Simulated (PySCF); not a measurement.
Gas-phase reaction: 2 GeH₂Cl₂ + 3 CH ⇌ 2 GeCl₂ + C₃H₇ (i-propyl)

Method: PySCF energies (xtb for GFN2) plus ideal-gas RRHO corrections (1 bar). † marks an energy on the PBE0/def2-TZVP geometry and frequencies; other levels use their own. Open shells (unrestricted): CH (multiplicity 2, electronic degeneracy 4), C₃H₇ (i-propyl) (multiplicity 2); the rest are closed-shell singlets. GFN2 has no spin-polarisation term. Spin-orbit splitting is ignored; it lowers the true energy and changes the entropy of CH. B3LYP is the form with VWN-RPA correlation. Ge: all electrons, no relativistic terms. The harmonic model lacks anharmonicity and excited electronic states, which grow with temperature; levels with a mode under 35 cm⁻¹ are left out. Internal rotation in C₃H₇ (i-propyl) is treated as a harmonic vibration of one conformer, which makes the entropy rough. Warning, spin contamination: CH (B3LYP/def2-TZVP†, M06-2X/def2-TZVP†, PBE/def2-SVP, PBE/def2-TZVP†, PBE0/def2-SVP†, r2SCAN/def2-TZVP†, ωB97M-V/def2-TZVP†, ωB97X-V/def2-TZVP†).

```csv
level,"ΔE electronic, kJ","ΔH°(298 K), kJ","ΔS°(298 K), J/K","ΔG°(1600 K), kJ"
B3LYP/def2-TZVP†,-1704,-1623,-266,-1163
GFN2-xTB,-2148,-2058,-262,-1596
M06-2X/def2-TZVP†,-1690,-1609,-266,-1149
PBE/def2-SVP,-1843,-1765,-266,-1305
PBE/def2-TZVP†,-1805,-1725,-266,-1264
PBE0/def2-SVP†,-1783,-1702,-266,-1242
r2SCAN/def2-TZVP†,-1725,-1645,-266,-1184
ωB97M-V/def2-TZVP†,-1696,-1615,-266,-1155
ωB97X-V/def2-TZVP†,-1668,-1587,-266,-1127
```
ΔH° is lowest at GFN2-xTB and highest at ωB97X-V/def2-TZVP†. No reference value is set beside these.
